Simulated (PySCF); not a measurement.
Gas-phase reaction: 2 N₂ + 3 SiH₄ + Si ⇌ 4 H₂SiNH

Method: PySCF energies plus ideal-gas RRHO corrections (1 bar). † marks an energy on the PBE0/def2-TZVP geometry and frequencies; other levels use their own. CCSD(T) freezes the core. Open shells (unrestricted): Si (multiplicity 3); the rest are closed-shell singlets. Spin-orbit splitting is ignored; it lowers the true energy and changes the entropy of Si. H₂SiNH: computed as isolated molecules; such fragments, hydroxides, amides, oligomers or adducts are transient or little studied in the gas. CCSD(T) isn't extrapolated to the basis-set limit.

```
level                ΔH°(298 K), kJ
-------------------  --------------
CCSD(T)/def2-TZVPP†             165
PBE/def2-SVP                      ?
PBE/def2-TZVP†                   65
PBE0/def2-SVP†                    ?
ωB97M-V/def2-TZVP†              128
ωB97X-V/def2-TZVP†                ?
```

What belongs in the gaps?


- PBE/def2-SVP, ΔH°(298 K), kJ: 122
- PBE0/def2-SVP†, ΔH°(298 K), kJ: 176
- ωB97X-V/def2-TZVP†, ΔH°(298 K), kJ: 158
